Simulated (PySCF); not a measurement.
Gas-phase reaction: Cl2 + 2 HBr ⇌ 2 HCl + Br2

Energies from PySCF, thermal terms from the rigid-rotor harmonic-oscillator model, ideal gas at 1 bar. 'Table' is the NASA 1993 thermochemical table (part measured, part estimated). † marks an energy on the PBE0/def2-TZVP geometry and frequencies; other levels use their own. 6-31G* has spherical d functions here. All species are closed-shell singlets. B3LYP is the form with VWN-RPA correlation. Br: all electrons, no relativistic terms. The harmonic model lacks anharmonicity and excited electronic states, which grow with temperature; levels with a mode under 35 cm⁻¹ are left out.

ΔH° and ΔS° at 298 K: table -81 kJ, -1 J/K; B3LYP/6-31G* -81 kJ, -2 J/K; B3LYP/def2-TZVP† -75 kJ, -1 J/K; BLYP/def2-TZVP† -73 kJ, -1 J/K.

With the heat capacities included, give log10 K at 500, 1000, 1400, 1600, 1800 K for each.


```json
[
 {"T (K)": "500", "table": "8.4", "B3LYP/6-31G*": "8.4", "B3LYP/def2-TZVP†": "7.8", "BLYP/def2-TZVP†": "7.6"},
 {"T (K)": "1000", "table": "4.2", "B3LYP/6-31G*": "4.2", "B3LYP/def2-TZVP†": "3.9", "BLYP/def2-TZVP†": "3.8"},
 {"T (K)": "1400", "table": "3.0", "B3LYP/6-31G*": "3.0", "B3LYP/def2-TZVP†": "2.8", "BLYP/def2-TZVP†": "2.7"},
 {"T (K)": "1600", "table": "2.6", "B3LYP/6-31G*": "2.6", "B3LYP/def2-TZVP†": "2.4", "BLYP/def2-TZVP†": "2.3"},
 {"T (K)": "1800", "table": "2.3", "B3LYP/6-31G*": "2.3", "B3LYP/def2-TZVP†": "2.1", "BLYP/def2-TZVP†": "2.1"}
]
```
Ten kJ in ΔG° is worth 1.04 decades in K at 500 K and 0.29 at 1800 K. Holding ΔH° and ΔS° at their 298 K values would give 2.3 (table), 2.3 (B3LYP/6-31G*), 2.1 (B3LYP/def2-TZVP†) at 1800 K.
